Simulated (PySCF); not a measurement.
Gas-phase reaction: 2 SiH3 + C3H6 (cyclic) = 2 H2CSiH2 + CH4

Computed with PySCF (xtb for GFN2) and rigid-rotor harmonic-oscillator thermochemistry at 1 bar. † marks an energy on the PBE0/def2-TZVP geometry and frequencies; other levels use their own. Open shells (unrestricted): SiH3 (multiplicity 2); the rest are closed-shell singlets. GFN2 has no spin-polarisation term. B3LYP is the form with VWN-RPA correlation. H2CSiH2: computed as isolated molecules; such fragments, hydroxides, amides, oligomers or adducts are transient or little studied in the gas.

PBE0/def2-SVP† gives ΔH°(298 K) = -68 kJ.

**Question.** What do GFN2-xTB, B3LYP/def2-TZVP†, HF/def2-TZVP† give?

**Answer.** GFN2-xTB: -45 kJ; B3LYP/def2-TZVP†: -127 kJ; HF/def2-TZVP†: -13 kJ. For scale, ΔH°(298 K) is -68 kJ at this level, -128 kJ at ωB97M-V/def2-TZVP†, and runs from -148 to 9 kJ over the 20 levels computed.
